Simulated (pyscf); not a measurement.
Structures and frequencies: ωB97X-D3(BJ)/def2-SVP in PySCF.

Task: Estimate the classical barrier height and the reaction energy of H₂N–SiH(I)–I (SMILES N[SiH](I)I) + H₂ (SMILES [H][H]) -> I–SiH₂–I (SMILES I[SiH2]I) + NH₃ (SMILES N) at HF/def2-TZVP. The step runs on the singlet surface, breaks N–Si, H–H and forms H–Si, H–N; take the separated reactants as zero.

Result: ΔE‡ = 2.72 eV, ΔE = +0.26 eV. ωB97M-D3(BJ)/def2-TZVP gives 1.97 eV and +0.43 eV. Zero-point energy shifts the barrier by +0.13 eV. It is a four-centre exchange, with an imaginary mode of 1566i cm⁻¹. On the product side the descent ends in a complex, 0.29 eV under the separated species and 1.81 eV under the saddle at ωB97X-D3(BJ)/def2-TZVP. At the saddle there is also a short H–Si contact that neither side keeps. This is the saddle that the search found; another between the same sides may lie lower. Elements past Kr carry the def2 core potentials, without spin-orbit coupling.
